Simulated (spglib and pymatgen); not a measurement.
Simulated powder pattern, Co Kα, λ = 1.79026 Å (kinematic, ideal powder, no thermal factors, no anomalous dispersion; the 14 strongest lines at most, above 1 %, up to 2θ = 90°):

```
2θ (°)  I/Imax (%)
------  ----------
22.45          8.9
25.85           34
34.50           30
39.41           58
45.82           16
47.73          100
53.15           17
68.14           23
68.32          8.9
71.46           10
72.75          8.4
77.41           24
84.80           13
88.65          2.5
```

To which candidate does the pattern belong?
A) NdAl4Ni, Cmcm (No. 63), a = 4.1476 Å, b = 15.7822 Å, c = 6.5612 Å, α = β = γ = 90.00°
B) NdNiC2, Amm2 (No. 38), a = 3.8473 Å, b = 4.5114 Å, c = 6.0872 Å, α = β = γ = 90.00°
C) Nd(SiNi)2, I4/mmm (No. 139), a = b = 4.0421 Å, c = 9.5590 Å, α = β = γ = 90.00°
D) NdAl3Ni2, P6/mmm (No. 191), a = b = 5.3100 Å, c = 4.0016 Å, α = β = 90.00°, γ = 120.00°

D, NdAl3Ni2, P6/mmm (No. 191), a = b = 5.3100 Å, c = 4.0016 Å, α = β = 90.00°, γ = 120.00°

Other candidates: Nd(SiNi)2, DFT-relaxed, Materials Project mp-4007; NdAl4Ni, DFT-relaxed, Materials Project mp-1102135; NdNiC2, DFT-relaxed, Materials Project mp-5383.

Coordinates from mp-7186 of the Materials Project (computed, not measured). Worked out with spglib and pymatgen to 0.01 Å.
